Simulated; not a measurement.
Unnamed-code run on BiBrO (P4/nmm, 6 atoms in the cell): self-consistent single point.

Method: HSE06, default PAW files made with PBE (plane waves; the unnamed code).

```xyz
6
Lattice="3.8799 0.0000 0.0000 0.0000 3.8799 0.0000 0.0000 0.0000 8.2919" Properties=species:S:1:pos:R:3 pbc="T T T"
Bi     0.0000     1.9400     7.0601
Bi     1.9400     0.0000     1.2318
Br     1.9400     0.0000     5.5165
Br     0.0000     1.9400     2.7754
O      0.0000     0.0000     0.0000
O      1.9400     1.9400     0.0000
```

Reference input (self-consistent single point, DFT, HSE06, plane waves, default PAW files made with PBE): basis.ecutwfc = 420 eV; kpoints.mp_grid.grid = 4 4 2; hamiltonian.xc = hse06; hamiltonian.pseudopotentials = {kind: paw} (the program's default PAW files); scf.occupations.method = gaussian; scf.occupations.width = 0.05 eV. This run's input differs from it in these lines:

Input for the unnamed code:
```diff
@@ -13,3 +13,3 @@
 basis:
-  ecutwfc: 420.0
+  ecutwfc: 485.0
 kpoints:
```

Log, with long lists cut:

```
   [... inner SCF lines left out ...]
SCF 1 stopped early in 4 iterations: F = -31495.950435 eV  dr2 = 5.04e-5
Functional: x = pbe(κ = 0.804, μ = 0.2195149727645171) + 0.25 (exact − pbe) at short range (hse, ω = 0.20786987370883472 Å⁻¹), c = pbe(β = 0.06672455060314922); HSE06 as pw.x's `hse` composes it (authors' and Libxc's form: `xc: wpbeh`)
Exchange kernel: α = 0.2500, screened, ω = 0.2079 Å⁻¹, Wigner–Seitz truncation, v(0) = 1033.7625 eV·Å³, q-mesh 4×4×2, nearest image of the exchange supercell L = 15.52 Å, pair-density grid 20×20×45, without the augmentation charges, whose exchange [...]
SCF 2 stopped early in 7 iterations: F = -31506.470329 eV  dr2 = 5.46e-6
hybrid outer 1: dexx = +2.105e-2 eV, tail = 7.37e-5 eV
Exchange kernel: α = 0.2500, screened, ω = 0.2079 Å⁻¹, Wigner–Seitz truncation, v(0) = 1033.7625 eV·Å³, q-mesh 4×4×2, nearest image of the exchange supercell L = 15.52 Å, pair-density grid 20×20×45, without the augmentation charges, whose exchange [...]
SCF 3 converged in 5 iterations: F = -31506.470154 eV  dr2 = 3.65e-9
hybrid outer 2: dexx = +9.581e-7 eV, tail = 2.53e-8 eV, Δε = 3.54e-3 eV (about 8.31e-5 eV left of the loop's levels), ΔF = 1.07e-3 eV/Å (tail 3.01e-4)
hybrid SCF converged: 2 outer / 12 inner (+4 warm-up), last move |dexx| = 9.58e-7 eV, tail = 2.53e-8 eV
Stability not checked (fock_operator)
Free energy (F): -31506.470154 eV
Frozen-core exchange: fock
Internal energy: -31506.470154 eV  (E = F + TS)
E sigma→0 (E₀):  -31506.470154 eV
Fermi energy:    8.329767 eV
--- Forces (eV/Å), atoms counted from 1 ---
  atom   1  Bi     0.00000000     0.00000000    -0.21436988
  atom   2  Bi     0.00000000     0.00000000     0.21436988
  atom   3  Br     0.00000000     0.00000000    -0.10798041
  atom   4  Br     0.00000000     0.00000000     0.10798041
  atom   5  O      0.00000000     0.00000000     0.00000000
  atom   6  O      0.00000000     0.00000000     0.00000000
--- Stress (GPa, compression-positive) ---
        2.907548       0.000000       0.000000
        0.000000       2.907548       0.000000
        0.000000       0.000000       2.715339
  P = ⅓ Tr σ = 2.8435 GPa (28.435 kbar)
  The stress holds the Pulay correction. Without it, at fixed plane waves, as pw.x and ABINIT print it: P = 2.8144 GPa
```

The run converged, with 16 iterations in all over 3 SCF loops. Against the reference run the free energy goes down by 2.5 meV/atom, the pressure hardly changes (2.85 to 2.84 GPa), the largest force hardly changes (0.217 to 0.214 eV/Å) and the gap on the mesh stays at 3.269 eV.

The starting cell comes from a database of computed structures (which also holds hypothetical and non-ambient phases and stackings), without a prior relaxation at this level. Its lattice was rescaled by a random factor within 2.5 % of one. Spin-orbit coupling is off. The unnamed code's pressure includes its estimate of the finite-basis (Pulay) stress.

Cost on one core of a shared machine: roughly 70 s.
